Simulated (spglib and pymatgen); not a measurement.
**Ce₃Sb₃Au₂ in P6₃/mmc**

Space group P6₃/mmc (No. 194); a = b = 4.6564 Å, c = 23.7826 Å, α = β = 90.00°, γ = 120.00°

```
atom  site  symmetry       x       y       z
----  ----  --------  ------  ------  ------
Ce      4f       3m.  0.3333  0.6667  0.0748
Ce      2c      -6m2  0.3333  0.6667  0.2500
Sb      4f       3m.  0.6667  0.3333  0.1531
Sb      2a      -3m.  0.0000  0.0000  0.0000
Au      4e       3m.  0.0000  0.0000  0.1871
```

**Question.** Expand the sites to the full conventional cell.

**Answer.** 16 atoms, in fractional coordinates:

```tsv
atom	x	y	z
Ce	0.3333	0.6667	0.0748
Ce	0.3333	0.6667	0.4252
Ce	0.6667	0.3333	0.5748
Ce	0.6667	0.3333	0.9252
Ce	0.3333	0.6667	0.2500
Ce	0.6667	0.3333	0.7500
Sb	0.3333	0.6667	0.6531
Sb	0.3333	0.6667	0.8469
Sb	0.6667	0.3333	0.1531
Sb	0.6667	0.3333	0.3469
Sb	0.0000	0.0000	0.0000
Sb	0.0000	0.0000	0.5000
Au	0.0000	0.0000	0.1871
Au	0.0000	0.0000	0.3129
Au	0.0000	0.0000	0.6871
Au	0.0000	0.0000	0.8129
```

Structure: Materials Project mp-569941, relaxed with DFT. By spglib and pymatgen, symprec 0.01 Å.
